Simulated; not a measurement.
Time series of an NVE run of SiC (zinc blende; 3C polytype), cell Si32C32, started from the crystal [in the run: it stayed crystalline; density 3.02 g/cm³, volume +6 % from the start crystal's]. Method: PBE (plane waves, PAW). Free energies are counted from the first row's. On the run's last frame a denser k-mesh moved the forces by 0.071 eV/Å rms, the static pressure by 0.00 GPa and the free energy by -58 meV/atom, which is about how far such values are converged.

```
t (fs)  F − F0 (eV)  E_kin (eV)  P (GPa)
------  -----------  ----------  -------
0.0           0.000      18.893    -1.55
48.0          1.280      17.623    -1.63
96.0          3.287      15.623    -1.74
144.0         3.006      15.910    -1.03
192.0         3.889      15.025    -0.95
240.0         3.873      15.037    -0.90
288.0         0.619      18.279    -1.41
336.0         0.342      18.559    -1.02
384.0         1.469      17.431    -1.69
432.0         2.029      16.866    -0.67
480.0         2.336      16.567    -0.73
528.0         1.209      17.688    -1.60
576.0         0.154      18.738    -1.32
624.0         1.713      17.188    -1.01
672.0         2.206      16.701    -1.01
720.0         1.721      17.174    -0.93
768.0         3.320      15.584    -0.12
816.0         2.980      15.925    -2.42
864.0         2.296      16.608    -0.39
912.0         1.396      17.507    -0.94
960.0         1.242      17.662    -2.02
1008.0        2.105      16.795    -1.28
1056.0        1.420      17.475    -1.84
1104.0        1.607      17.304    -0.91
1152.0        1.143      17.758    -1.25
1200.0        1.253      17.646    -2.36
1248.0        1.925      16.980    -0.79
1296.0        0.553      18.353    -1.70
1344.0        2.357      16.548    -1.87
1392.0        2.557      16.348    -1.30
1440.0       -0.501      19.398    -2.25
1488.0        1.342      17.563    -1.71
1536.0        1.851      17.053    -1.86
1584.0       -0.190      19.087    -1.91
1632.0        0.722      18.182    -1.47
1680.0        1.819      17.086    -1.20
1728.0        3.343      15.561    -2.10
1776.0        2.978      15.931    -0.52
1824.0        1.461      17.438    -1.97
1872.0        1.567      17.336    -0.85
1920.0        1.146      17.755    -1.83
1968.0        4.373      14.538    -2.52
2016.0        2.501      16.401    -0.32
2064.0        1.570      17.334    -2.56
2112.0        3.455      15.452    -0.15
2160.0        1.418      17.490    -1.72
2208.0        3.157      15.750    -2.00
2256.0        0.539      18.359    -1.25
2304.0        0.669      18.232    -2.24
2352.0        1.994      16.910    -1.51
2400.0        1.454      17.447    -2.19
2448.0        1.593      17.310    -1.38
2496.0       -1.606      20.494    -2.24
2544.0        0.698      18.202    -1.67
```

Estimate the mean temperature and pressure of the run and judge its energy conservation.

With 3N − 3 = 189 degrees of freedom, T = 2⟨E_kin⟩/((3N − 3)k_B) = 2093 ± 1 K over all steps; mean pressure -1.39 ± 0.08 GPa; F + E_kin drifts by -0.01 meV/atom per ps, negligible against the kinetic energy of 270 meV/atom.
